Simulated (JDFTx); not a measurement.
An input for JDFTx (a modified build) (Ni(111), linear PCM (GLSSA13), water, 1 M NaCl; bohr, hartree) and the course of its log:

```
lattice \
  4.6436280312 2.3218140250 0.0000000000 \
  0.0000000000 4.0214998419 0.0000000000 \
  0.0000000000 0.0000000000 41.5739747418
coords-type Lattice
ion Ni 0.0000000000 0.0000000000 -0.1367985540 0
ion Ni 0.3333333333 0.3333333333 -0.0455995180 0
ion Ni 0.6666666667 0.6666666667 0.0455995180 0
ion Ni 0.0000000000 0.0000000000 0.1367985540 0
ion-species pseudo/ni_lda_v1.4.upf
elec-cutoff 20 100
elec-ex-corr lda-PZ
coulomb-interaction Slab 001
coulomb-truncation-embed 0 0 0
kpoint-folding 12 12 1
elec-smearing Fermi 0.004
elec-n-bands 50
spintype z-spin
elec-initial-magnetization 2.8 no
initial-magnetic-moments Ni 0.7 0.7 0.7 0.7
elec-initial-charge -0.0522
electronic-scf nIterations 100 energyDiffThreshold 1e-08 mixFraction 0.3
fluid LinearPCM
pcm-variant GLSSA13
fluid-solvent H2O
fluid-cation Na+ 1
fluid-anion Cl- 1
fluid-minimize nIterations 400 knormThreshold 1e-11
wavefunction read f0.wfns
elec-initial-eigenvals f0.eigenvals
fluid-initial-state f0.fluidState
dump-name f0_q0.$VAR
dump End State Ecomponents EigStats BandEigs Forces ElecDensity IonicPositions Fillings Kpoints Dtot FluidDebug BoundCharge FluidDensity
```

```
[one cycle in 5 is shown, and the last three; fluid-solver lines are left out]
	FillingsUpdate:  mu: -0.274672785  nElectrons: 71.947800  magneticMoment: [ Abs: 0.00005  Tot: +0.00001 ]
SCF: Cycle:  0   F: -683.625054739693496   dF: +1.245e+00   |Residual|: 4.576e-01   |deigs|: 3.586e-03
	FillingsUpdate:  mu: -0.238948410  nElectrons: 71.947800  magneticMoment: [ Abs: 0.00018  Tot: +0.00003 ]
SCF: Cycle:  5   F: -684.871146787794601   dF: -3.587e-02   |Residual|: 1.167e-02   |deigs|: 9.456e-03
	FillingsUpdate:  mu: -0.214731907  nElectrons: 71.947800  magneticMoment: [ Abs: 0.00678  Tot: +0.00068 ]
SCF: Cycle: 10   F: -684.871162292623580   dF: +1.288e-04   |Residual|: 8.936e-03   |deigs|: 2.628e-03
	FillingsUpdate:  mu: -0.213337010  nElectrons: 71.947800  magneticMoment: [ Abs: 0.00110  Tot: +0.00000 ]
SCF: Cycle: 15   F: -684.871541358853165   dF: -1.148e-06   |Residual|: 7.325e-04   |deigs|: 5.486e-04
	FillingsUpdate:  mu: -0.214134512  nElectrons: 71.947800  magneticMoment: [ Abs: 0.00045  Tot: -0.00001 ]
SCF: Cycle: 20   F: -684.871544863887607   dF: -1.428e-07   |Residual|: 2.547e-04   |deigs|: 4.225e-04
	FillingsUpdate:  mu: -0.213646706  nElectrons: 71.947800  magneticMoment: [ Abs: 0.00140  Tot: -0.00012 ]
SCF: Cycle: 25   F: -684.871545261172969   dF: +1.761e-08   |Residual|: 1.698e-04   |deigs|: 3.216e-05
	FillingsUpdate:  mu: -0.213543018  nElectrons: 71.947800  magneticMoment: [ Abs: 0.00029  Tot: -0.00001 ]
SCF: Cycle: 30   F: -684.871544944312973   dF: +2.599e-09   |Residual|: 2.601e-04   |deigs|: 1.040e-04
	FillingsUpdate:  mu: -0.213650054  nElectrons: 71.947800  magneticMoment: [ Abs: 0.00004  Tot: +0.00000 ]
SCF: Cycle: 35   F: -684.871545136930649   dF: +1.728e-07   |Residual|: 1.647e-04   |deigs|: 6.721e-05
	FillingsUpdate:  mu: -0.213697517  nElectrons: 71.947800  magneticMoment: [ Abs: 0.00002  Tot: +0.00000 ]
SCF: Cycle: 40   F: -684.871545310626743   dF: -5.005e-08   |Residual|: 2.902e-05   |deigs|: 2.433e-05
	FillingsUpdate:  mu: -0.213700248  nElectrons: 71.947800  magneticMoment: [ Abs: 0.00002  Tot: +0.00000 ]
SCF: Cycle: 45   F: -684.871545313912634   dF: +5.082e-11   |Residual|: 2.995e-05   |deigs|: 2.988e-05
	FillingsUpdate:  mu: -0.213699289  nElectrons: 71.947800  magneticMoment: [ Abs: 0.00002  Tot: +0.00000 ]
SCF: Cycle: 50   F: -684.871545288313541   dF: +5.948e-09   |Residual|: 6.900e-05   |deigs|: 1.912e-06
	FillingsUpdate:  mu: -0.213697164  nElectrons: 71.947800  magneticMoment: [ Abs: 0.00001  Tot: +0.00000 ]
SCF: Cycle: 55   F: -684.871545074462574   dF: +1.495e-07   |Residual|: 2.176e-04   |deigs|: 2.395e-05
	FillingsUpdate:  mu: -0.213693403  nElectrons: 71.947800  magneticMoment: [ Abs: 0.00001  Tot: +0.00000 ]
SCF: Cycle: 60   F: -684.871545280860460   dF: -2.247e-08   |Residual|: 8.376e-05   |deigs|: 1.336e-05
	FillingsUpdate:  mu: -0.213689687  nElectrons: 71.947800  magneticMoment: [ Abs: 0.00001  Tot: +0.00000 ]
SCF: Cycle: 65   F: -684.871545315889307   dF: -7.745e-08   |Residual|: 5.516e-06   |deigs|: 1.858e-05
	FillingsUpdate:  mu: -0.213696858  nElectrons: 71.947800  magneticMoment: [ Abs: 0.00001  Tot: +0.00000 ]
SCF: Cycle: 70   F: -684.871545309042631   dF: -1.253e-07   |Residual|: 3.029e-05   |deigs|: 1.986e-05
	FillingsUpdate:  mu: -0.213702873  nElectrons: 71.947800  magneticMoment: [ Abs: 0.00001  Tot: +0.00000 ]
SCF: Cycle: 75   F: -684.871545292651604   dF: +2.188e-08   |Residual|: 7.483e-05   |deigs|: 2.145e-06
	FillingsUpdate:  mu: -0.213699317  nElectrons: 71.947800  magneticMoment: [ Abs: 0.00001  Tot: -0.00000 ]
SCF: Cycle: 80   F: -684.871545259189816   dF: -1.111e-07   |Residual|: 1.097e-04   |deigs|: 1.524e-05
	FillingsUpdate:  mu: -0.213702028  nElectrons: 71.947800  magneticMoment: [ Abs: 0.00001  Tot: +0.00000 ]
SCF: Cycle: 85   F: -684.871545316049378   dF: -2.366e-08   |Residual|: 1.591e-05   |deigs|: 2.362e-05
	FillingsUpdate:  mu: -0.213709962  nElectrons: 71.947800  magneticMoment: [ Abs: 0.00001  Tot: +0.00000 ]
SCF: Cycle: 90   F: -684.871545294547900   dF: -6.557e-09   |Residual|: 6.440e-05   |deigs|: 2.142e-05
	FillingsUpdate:  mu: -0.213690427  nElectrons: 71.947800  magneticMoment: [ Abs: 0.00000  Tot: +0.00000 ]
SCF: Cycle: 95   F: -684.871545313741763   dF: -1.072e-08   |Residual|: 3.530e-05   |deigs|: 8.180e-06
	FillingsUpdate:  mu: -0.213710622  nElectrons: 71.947800  magneticMoment: [ Abs: 0.00001  Tot: +0.00000 ]
SCF: Cycle: 97   F: -684.871545289978940   dF: +6.633e-09   |Residual|: 7.564e-05   |deigs|: 2.185e-05
	FillingsUpdate:  mu: -0.213696396  nElectrons: 71.947800  magneticMoment: [ Abs: 0.00001  Tot: +0.00000 ]
SCF: Cycle: 98   F: -684.871545314378636   dF: -2.440e-08   |Residual|: 2.687e-05   |deigs|: 1.327e-05
	FillingsUpdate:  mu: -0.213687425  nElectrons: 71.947800  magneticMoment: [ Abs: 0.00000  Tot: -0.00000 ]
SCF: Cycle: 99   F: -684.871545240869750   dF: +7.351e-08   |Residual|: 1.041e-04   |deigs|: 1.021e-05
SCF: None of the convergence criteria satisfied after 100 iterations.
IonicMinimize: Iter:   0  F: -684.871545240869750  |grad|_K:  0.000e+00
IonicMinimize: Converged (|grad|_K<1.000000e-04).
```

This run gave no converged result. The loop ran out of cycles short of its threshold. It has stalled and not diverged: the last ten energies span 7e-08 Ha, so the total is near its end, but levels, forces and charges aren't shown converged.
